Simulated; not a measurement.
# Band edges and screening of 2H-WX₂ layers

How do lattice constant, gap, band edges against the vacuum and out-of-plane screening change with the anion?

Set-up. Plane waves with PAW datasets (the program's set soft_2), PBE with D3(BJ) or D4 dispersion as listed, spin-polarised where a moment is listed. Cell and atoms are relaxed, then single points with 18 Å of vacuum and a dipole correction give the bands along the symmetry path and the vacuum levels; the slope of the dipole p over the fields up to 0.1 V/Å along the normal (atoms held, so electronic screening alone; stronger fields, where run, are left out of the fit) is quoted as p/(ε₀AE), the thickness of a perfect conductor with the same dipole.

The runs side by side:

| layer | upper / lower face | dispersion | moment (μB a cell) | a (Å) | gap (eV) | ionisation energy (eV) | affinity (eV) | work function (eV) | vacuum step (eV) | outer atoms apart (Å) | equivalent conductor (Å) |
| --- | --- | --- | --- | --- | --- | --- | --- | --- | --- | --- | --- |
| 2H-WOS | O / S | D3 | - | 2.99 | 1.67 | 6.48 | 4.81 | - | +1.65 | 2.81 | 4.30 |
| 2H-WS2 | S / S | D3 | - | 3.16 | 1.92 | 5.69 | 3.77 | - | 0.00 | 3.15 | 5.11 |
| 2H-WSSe | S / Se | D4 | - | 3.22 | 1.79 | 5.76 | 3.97 | - | +0.74 | 3.26 | 5.36 |
| 2H-WSe2 | Se / Se | D3 | - | 3.28 | 1.65 | 5.06 | 3.40 | - | 0.00 | 3.37 | 5.60 |
| 2H-WSTe | S / Te | D3 | - | 3.33 | 1.32 | 5.76 | 4.43 | - | +1.43 | 3.41 | 5.73 |
| 2H-WSeTe | Se / Te | D3 | - | 3.40 | 1.44 | 5.25 | 3.81 | - | +0.70 | 3.51 | 5.97 |
| 2H-WTe2 | Te / Te | D3 | - | 3.51 | 1.20 | 4.64 | 3.44 | - | 0.00 | 3.65 | 6.33 |

**Answer.** The rows are sorted by lattice constant, from 2.99 Å (2H-WOS) to 3.51 Å (2H-WTe2). All of the 7 layers have a gap over 0.05 eV, from 1.20 eV (2H-WTe2) to 1.92 eV (2H-WS2). The equivalent conductor thickness less the distance between the outer atoms runs from +1.5 to +2.7 Å. Among these the gap falls loosely with the lattice constant (correlation −0.75). Ionisation energies on the upper face run from 4.64 eV (2H-WTe2) to 6.48 eV (2H-WOS). Layers without a mirror or inversion between their faces carry a dipole and a step between the vacuum levels, largest in 2H-WOS, 1.65 eV.

What the numbers leave out: PBE gaps usually lie under quasiparticle gaps, and spin-orbit coupling and excitons are left out. The layers are built from prototypes, and no phonons were run to test their stability; OH-capped layers and open-shell layers run without spin are not listed. In the rows with elements from Sb on, spin-orbit coupling can change gaps by tenths of an eV. Edges and work functions are for the upper face; the vacuum step is the upper vacuum level less the lower. D3 and D4 rows are mixed, which blurs small differences in the lattice constant. The table is a selection: not every member that was run is listed.

Measured cost of this study's runs, whether or not they are used above (3 atoms, cutoff 420 eV), on shared hosts:

| run | level | formula | k-mesh | hardware | runs | wall time |
| --- | --- | --- | --- | --- | --- | --- |
| cell relaxation | PBE-D3(BJ) | WSO; WS2; TeWSe | 12×12×1 | 2 threads of Arm Neoverse V2 | 3 | 36 to 51 s each |
| SCF, bands and DOS | PBE-D3(BJ) | WSO; WS2; TeWSe | 18×18×1 | 2 threads of Arm Neoverse V2 | 3 | 9.7 to 18 s each |
| SCF and bands | PBE-D3(BJ) | WSO; WS2; TeWSe | 18×18×1 | 2 threads of Arm Neoverse V2 | 6 | 11 to 21 s each |
| cell relaxation | PBE-D4 | WSeS | 12×12×1 | 2 threads of Intel Xeon 6975P-C (Granite Rapids) | 1 | 30 s |
| SCF, bands and DOS | PBE-D4 | WSeS | 18×18×1 | 2 threads of Intel Xeon 6975P-C (Granite Rapids) | 2 | 21 s each |
| SCF and bands | PBE-D4 | WSeS | 18×18×1 | 2 threads of Intel Xeon 6975P-C (Granite Rapids) | 4 | 11 to 12 s each |
| relaxation of atoms | PBE-D4 | WSeS | 12×12×1 | 2 threads of Intel Xeon 6975P-C (Granite Rapids) | 2 | 9.1 to 9.2 s each |
| cell relaxation | PBE-D3(BJ) | WSe2 | 12×12×1 | 2 threads of Arm Neoverse V1 | 1 | 46 s |
| SCF, bands and DOS | PBE-D3(BJ) | WSe2 | 18×18×1 | 2 threads of Arm Neoverse V1 | 1 | 18 s |
| SCF and bands | PBE-D3(BJ) | WSe2 | 18×18×1 | 2 threads of Arm Neoverse V1 | 2 | 18 s each |
| cell relaxation | PBE-D3(BJ) | TeWS | 12×12×1 | 2 threads of Intel Xeon Platinum 8488C (Sapphire Rapids) | 1 | 38 s |
| SCF, bands and DOS | PBE-D3(BJ) | TeWS | 18×18×1 | 2 threads of Intel Xeon Platinum 8488C (Sapphire Rapids) | 1 | 10 s |
| SCF and bands | PBE-D3(BJ) | TeWS | 18×18×1 | 2 threads of Intel Xeon Platinum 8488C (Sapphire Rapids) | 2 | 12 s each |
| cell relaxation | PBE-D3(BJ) | Te2W | 12×12×1 | 2 threads of Intel Xeon 6975P-C (Granite Rapids) | 1 | 30 s |
| SCF, bands and DOS | PBE-D3(BJ) | Te2W | 18×18×1 | 2 threads of Intel Xeon 6975P-C (Granite Rapids) | 1 | 11 s |
| SCF and bands | PBE-D3(BJ) | Te2W | 18×18×1 | 2 threads of Intel Xeon 6975P-C (Granite Rapids) | 2 | 10 to 11 s each |
